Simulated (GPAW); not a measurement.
Input and output of a self-consistent single point for Zn (P-1, 2 atoms in the cell) (GPAW).

Level of theory: PBE, GPAW PAW datasets PBE (gpaw-data 1.0.1) (plane waves; GPAW).

The change in words: atoms moved at random. Reference geometry:
```
Zn
1.0
    1.33000    -2.30363     0.00000
    1.33000     2.30363     0.00000
    0.00000     0.00000     4.95000
Zn
2
Cartesian
  1.33000   0.76788   1.23750
  1.33000  -0.76788   3.71250
```

Reference input (self-consistent single point, DFT PBE, plane waves, GPAW PAW datasets PBE (gpaw-data 1.0.1)): mode = pw; ecut = 800 eV; xc = PBE; kpts = 14 14 7; mesh shift (steps) = 0 0 0; occupations.name = fermi-dirac; occupations.width = 0.05 eV; nbands = -8; convergence.density = 1e-05 e/electron; convergence.energy = 1e-05 eV/electron; symmetry.symmorphic = false; symmetry.tolerance = 0.0005. This run's input differs from it in these lines:

```diff
@@ -8,4 +8,4 @@
                     [0.000000, 0.000000, 4.950000]],
-              scaled_positions=[[0.333333, 0.666667, 0.250000],
-                                [0.666667, 0.333333, 0.750000]],
+              scaled_positions=[[0.336252, 0.668719, 0.240863],
+                                [0.663748, 0.331281, 0.759137]],
               pbc=True)
```

Output, abridged:

```
     iter     time        total  log10-change:
                         energy   eigst   dens
iter:   1 --:--:--    -2.434731
iter:   2 --:--:--    -2.471928   -0.78  -1.46
iter:   3 --:--:--    -2.492961   -1.01  -1.49
iter:   4 --:--:--    -2.582415   -2.13  -1.87
iter:   5 --:--:--    -2.388321   -1.38  -1.83
iter:   6 --:--:--    -2.364879   -3.00  -2.38
iter:   7 --:--:--    -2.364898   -4.56  -3.13
iter:   8 --:--:--    -2.364558   -4.20  -3.14
iter:   9 --:--:--    -2.364647   -4.95  -3.47
iter:  10 --:--:--    -2.364587c  -4.53  -3.56
iter:  11 --:--:--    -2.364579c  -5.46  -3.62
iter:  12 --:--:--    -2.364578c  -7.21  -4.50
iter:  13 --:--:--    -2.364579c  -7.48c -4.74
iter:  14 --:--:--    -2.364578c  -7.75c -4.69
iter:  15 --:--:--    -2.364578c  -8.87c -4.82
iter:  16 --:--:--    -2.364578c  -9.35c -4.89
iter:  17 --:--:--    -2.364578c  -8.86c -4.93
iter:  18 --:--:--    -2.364578c  -8.61c -4.99
iter:  19 --:--:--    -2.364578c  -9.80c -5.34c
Converged after 19 iterations.

Dipole moment: (-0.000000, -0.000000, -0.000000) |e|*Ang

Energy contributions relative to reference atoms: (reference = -97722.653306)

Kinetic:         -3.077509
Potential:       +6.245794
External:        +0.000000
XC:              -5.476546
Entropy (-ST):   -0.004572
Local:           -0.054031
SIC:             +0.000000
--------------------------
Free energy:     -2.366865
Extrapolated:    -2.364578

Showing only first 2 kpts
 Kpt  Band  Eigenvalues  Occupancy
  0    10     -0.37291    2.00000
  0    11      3.04740    2.00000
  0    12      3.64176    2.00000
  0    13     20.24533    0.00000

  1    10     -0.38017    2.00000
  1    11      1.63775    2.00000
  1    12      5.32180    2.00000
  1    13     18.29822    0.00000

Fermi level: 6.65887

No gap
No difference between direct/indirect transitions
Energy (eV): -2.364578

Forces in eV/Ang:
  0 Zn   -0.00734    0.00213    0.20654
  1 Zn    0.00734   -0.00213   -0.20654

Stress tensor:
    -0.002159     0.000034     0.000153
     0.000034    -0.002139    -0.000045
     0.000153    -0.000045     0.006308
Stress (GPa, Voigt): [-0.3459 -0.3427  1.0106 -0.0072  0.0245  0.0054]
```

The run converged in 19 iterations. GPAW prints stress with tension positive. Against the reference run the free energy rises by 4.6 meV/atom, the pressure goes from -0.33 to -0.11 GPa and the largest force goes from 0.000 to 0.207 eV/Å.

The starting cell has typed, rounded lattice constants, without a prior relaxation at this level. For this run, on top of that: atoms moved at random.

Cost on one core of a shared machine: roughly 7 min.
